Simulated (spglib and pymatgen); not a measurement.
## Ho₂Fe₁₇C₃ structure problem

Given:

```xyz
22
Lattice="4.3173 2.4926 4.1551 -4.3173 2.4926 4.1551 0.0000 -4.9852 4.1551" Properties=species:S:1:pos:R:3 pbc="T T T"
Ho     0.0000     0.0000     8.2046
Ho     0.0000     0.0000     4.2608
Fe     2.1586     3.7389     6.2327
Fe     0.0000    -2.4926     2.0776
Fe    -2.1586    -1.2463    10.3878
Fe    -3.0919    -0.3701     8.3103
Fe    -1.2254     2.8627     8.3103
Fe     1.8664     2.4926     4.1551
Fe    -1.8664     2.4926     4.1551
Fe     1.2254     2.8627     8.3103
Fe     3.0919    -0.3701     8.3103
Fe     2.2056     1.2734     6.3977
Fe    -2.2056    -1.2734     6.0676
Fe    -2.2056     1.2734     6.3977
Fe     2.2056    -1.2734     6.0676
Fe     0.0000    -2.5468     6.3977
Fe     0.0000     2.5468     6.0676
Fe     0.0000     0.0000    11.2763
Fe     0.0000     0.0000     1.1891
C     -2.1586     1.2463     8.3103
C      0.0000     2.4926     4.1551
C      2.1586     1.2463     8.3103
```

Task: Determine the space group and list the independent atoms.

Result: Trigonal, point group -3m, Pearson symbol hR22; the primitive cell holds 22 atoms. Sites, in one of the equivalent choices of origin:

Space group R-3m, hexagonal axes (No. 166); a = b = 8.635 Å, c = 12.465 Å, α = β = 90.00°, γ = 120.00°

| atom | site | symmetry | x | y | z |
|---|---|---|---|---|---|
| Ho | 6c | 3m | 0.0000 | 0.0000 | 0.3418 |
| Fe | 9d | .2/m | 0.5000 | 0.5000 | 0.5000 |
| Fe | 18f | .2 | 0.0000 | 0.2838 | 0.0000 |
| Fe | 18h | .m | 0.5036 | 0.0073 | 0.1534 |
| Fe | 6c | 3m | 0.0000 | 0.0000 | 0.0954 |
| C | 9e | .2/m | 0.0000 | 0.5000 | 0.0000 |

Structure: Materials Project mp-1190608, relaxed with DFT. Worked out with spglib and pymatgen to 0.01 Å.
